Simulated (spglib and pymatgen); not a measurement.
YZrSb: one structure

```yaml
crystal:
  lattice:
    - [-2.13903, 2.13903, 8.32324]
    - [2.13903, -2.13903, 8.32324]
    - [2.13903, 2.13903, -8.32324]
  atoms:
    - { symbol: Y, position: [0.32365, 0.32365, 0.00000] }
    - { symbol: Y, position: [0.67635, 0.67635, 0.00000] }
    - { symbol: Zr, position: [0.00000, 0.50000, 0.50000] }
    - { symbol: Zr, position: [0.50000, 0.00000, 0.50000] }
    - { symbol: Sb, position: [0.13290, 0.13290, 0.00000] }
    - { symbol: Sb, position: [0.86710, 0.86710, 0.00000] }
```

Task: Compute the reciprocal basis b1, b2, b3 (a_i·b_j = 2π δ_ij).

Result: rows in 1/Å:
```
0.0000  1.4687  0.3774
1.4687  0.0000  0.3774
1.4687  1.4687  0.0000
```

Zone volume 1.628 Å⁻³.

Task: Reduce the Γ-centred 8×8×8 Monkhorst–Pack mesh by symmetry and time reversal: how many points are left?

Result: 59 of 512.

Structure: Materials Project mp-31438, relaxed with DFT. Analysis: spglib and pymatgen, 0.01 Å.
